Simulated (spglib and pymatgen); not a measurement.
**Rb2MnSe2 in Ibam**

Space group Ibam (No. 72); a = 7.3115 Å, b = 13.8056 Å, c = 6.6538 Å, α = β = γ = 90.00°

| atom | site | symmetry | x | y | z |
|---|---|---|---|---|---|
| Rb | 8j | ..m | 0.1668 | 0.1465 | 0.0000 |
| Mn | 4b | 222 | 0.0000 | 0.5000 | 0.2500 |
| Se | 8j | ..m | 0.1875 | 0.3982 | 0.0000 |

Task: List all atoms of the conventional cell.

Result: 20 atoms, in fractional coordinates:

```json
[
 {"atom": "Rb", "x": "0.1668", "y": "0.1465", "z": "0.0000"},
 {"atom": "Rb", "x": "0.1668", "y": "0.8535", "z": "0.5000"},
 {"atom": "Rb", "x": "0.3332", "y": "0.3535", "z": "0.5000"},
 {"atom": "Rb", "x": "0.3332", "y": "0.6465", "z": "0.0000"},
 {"atom": "Rb", "x": "0.6668", "y": "0.3535", "z": "0.0000"},
 {"atom": "Rb", "x": "0.6668", "y": "0.6465", "z": "0.5000"},
 {"atom": "Rb", "x": "0.8332", "y": "0.1465", "z": "0.5000"},
 {"atom": "Rb", "x": "0.8332", "y": "0.8535", "z": "0.0000"},
 {"atom": "Mn", "x": "0.0000", "y": "0.5000", "z": "0.2500"},
 {"atom": "Mn", "x": "0.0000", "y": "0.5000", "z": "0.7500"},
 {"atom": "Mn", "x": "0.5000", "y": "0.0000", "z": "0.2500"},
 {"atom": "Mn", "x": "0.5000", "y": "0.0000", "z": "0.7500"},
 {"atom": "Se", "x": "0.1875", "y": "0.3982", "z": "0.0000"},
 {"atom": "Se", "x": "0.1875", "y": "0.6018", "z": "0.5000"},
 {"atom": "Se", "x": "0.3125", "y": "0.1018", "z": "0.5000"},
 {"atom": "Se", "x": "0.3125", "y": "0.8982", "z": "0.0000"},
 {"atom": "Se", "x": "0.6875", "y": "0.1018", "z": "0.0000"},
 {"atom": "Se", "x": "0.6875", "y": "0.8982", "z": "0.5000"},
 {"atom": "Se", "x": "0.8125", "y": "0.3982", "z": "0.5000"},
 {"atom": "Se", "x": "0.8125", "y": "0.6018", "z": "0.0000"}
]
```

Structure: Materials Project mp-8717, relaxed with DFT. Worked out with spglib and pymatgen to 0.01 Å.
